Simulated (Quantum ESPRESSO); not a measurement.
Habitual settings against a tight run: ScIr (Pm, 2 atoms in the cell)

Self-consistent single point.

```
ScIr
1.0
    3.21839     0.00000     0.00000
    0.00000     3.21839     0.00000
    0.00000     0.00000     3.21839
Sc Ir
1 1
Direct
  0.48703   0.50004   0.50122
  0.01297   0.99996   0.99878
```

Computed with PBEsol, GBRV 1.5 ultrasoft (PBESOL) pseudopotentials (plane waves; Quantum ESPRESSO).

Base settings: ecutwfc = 50 Ry; ecutrho = 400 Ry; occupations = smearing; smearing = cold; degauss = 0.019992 Ry; potentials = {Sc: sc_pbesol_v1.uspp.F.UPF, Ir: ir_pbesol_v1.2.uspp.F.UPF}; K_POINTS = automatic 8 8 8 1 1 1; conv_thr = 1e-11 Ry; mixing_beta = 0.5.

Tight run (finer mesh or higher cutoff; not a proven limit): ecutwfc: 50 Ry → 70 Ry; ecutrho: 400 Ry → 560 Ry; conv_thr: 1e-11 Ry → 7.3e-11 Ry; K_POINTS: automatic 8 8 8 1 1 1 → automatic 11 11 11 1 1 1. It gave Fermi level (on the code's own zero) 17.29 eV; pressure -4.52 GPa; largest force (vector length) 0.454 eV/Å.

Quick runs, as changes from the base:
- A: the base itself
- B: ecutwfc: 50 Ry → 30 Ry; ecutrho: 400 Ry → 240 Ry; K_POINTS: automatic 8 8 8 1 1 1 → automatic 1 1 1 1 1 1
- C: ecutwfc: 50 Ry → 30 Ry; ecutrho: 400 Ry → 240 Ry; degauss: 0.019992 Ry → 0.036749 Ry; conv_thr: 1e-11 Ry → 7.3e-06 Ry; K_POINTS: automatic 8 8 8 1 1 1 → automatic 3 3 3 1 1 1
- D: ecutwfc: 50 Ry → 25 Ry; ecutrho: 400 Ry → 200 Ry; smearing: cold → fd; degauss: 0.019992 Ry → 0.0147 Ry; K_POINTS: automatic 8 8 8 1 1 1 → automatic 4 4 4 1 1 1
- E: ecutwfc: 50 Ry → 35 Ry; ecutrho: 400 Ry → 280 Ry; conv_thr: 1e-11 Ry → 7.3e-05 Ry; K_POINTS: automatic 8 8 8 1 1 1 → automatic 4 4 4 1 1 1
- F: degauss: 0.019992 Ry → 0.0147 Ry; pseudopotentials: {Sc: sc_pbesol_v1.uspp.F.UPF, Ir: ir_pbesol_v1.2.uspp.F.UPF} → {Sc: sc_lda_v1.uspp.F.UPF, Ir: ir_lda_v1.2.uspp.F.UPF}; K_POINTS: automatic 8 8 8 1 1 1 → automatic 4 4 4 1 1 1 [LDA (PZ)]

Energies are extrapolated to zero smearing width, which holds to low order in the width alone (under cold and Methfessel-Paxton smearing the free energy itself is taken).

Dashes: time of B, C, D, E, under 30 s; pressure of C, E, not trusted under this conv_thr with d or f elements; energy of F, another energy zero.

† marks runs with another functional, U, potentials or spin treatment: their distance from the tight run is not a convergence error alone.

The count of work is k-points × plane waves × bands × iterations; it is no time. Core times come from one kind of shared machine and are given to one figure; runs under 30 s give none.

The starting cell comes from a database of computed structures (which also holds hypothetical and non-ambient phases and stackings), without a prior relaxation at this level. Its atoms were displaced at random from the sites of space group no. 221. In the base run, with a pressure of about -5 GPa the cell is away from its equilibrium volume at this level.

| run | energy less tight (meV/atom) | pressure less tight (GPa) | largest miss in a force vector (eV/Å) | count of work / tight | core time / tight (rough) |
|---|---|---|---|---|---|
| A | -15.3 | -0.23 | 0.017 | 0.23 | 0.2 |
| B | 5792.2 | 43.22 | 1.064 | 0.00047 | – |
| C | 450.8 | – | 0.073 | 0.0024 | – |
| D | -80.3 | -5.00 | 0.004 | 0.0092 | – |
| E | -133.1 | – | 0.008 | 0.0067 | – |
| F† | – | -6.01 | 0.042 | 0.024 | 0.04 |

Among the runs at the tight run's level, the energy misses run from 15.3 to 5792.2 meV/atom.
